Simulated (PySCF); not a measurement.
Gas-phase reaction: SiH2Cl + 4 SiF3 = 3 SiF4 + Cl + 2 SiH

Energies from PySCF, thermal terms from the rigid-rotor harmonic-oscillator model, ideal gas at 1 bar. † marks an energy on the PBE0/def2-TZVP geometry and frequencies. MP2 freezes the core. Open shells (unrestricted): SiH2Cl (multiplicity 2), SiF3 (multiplicity 2), Cl (multiplicity 2), SiH (multiplicity 2); the rest are closed-shell singlets. Spin-orbit splitting is ignored; it lowers the true energy and changes the entropy of Cl, SiH. B3LYP is the form with VWN-RPA correlation. SiH2Cl: computed as isolated molecules; such fragments, hydroxides, amides, oligomers or adducts are transient or little studied in the gas. MP2 isn't extrapolated to the basis-set limit.

| level | ΔH°(298 K), kJ |
|---|---|
| B3LYP/def2-TZVP† | 24 |
| MP2/def2-TZVPP† | ? |
| PBE/def2-TZVP† | 101 |
| PBE0/def2-QZVP† | 68 |
| PBE0/def2-SVP† | ? |

Problem. Some entries are withheld; supply them.

Solution. 
- MP2/def2-TZVPP†, ΔH°(298 K), kJ: 36
- PBE0/def2-SVP†, ΔH°(298 K), kJ: 39
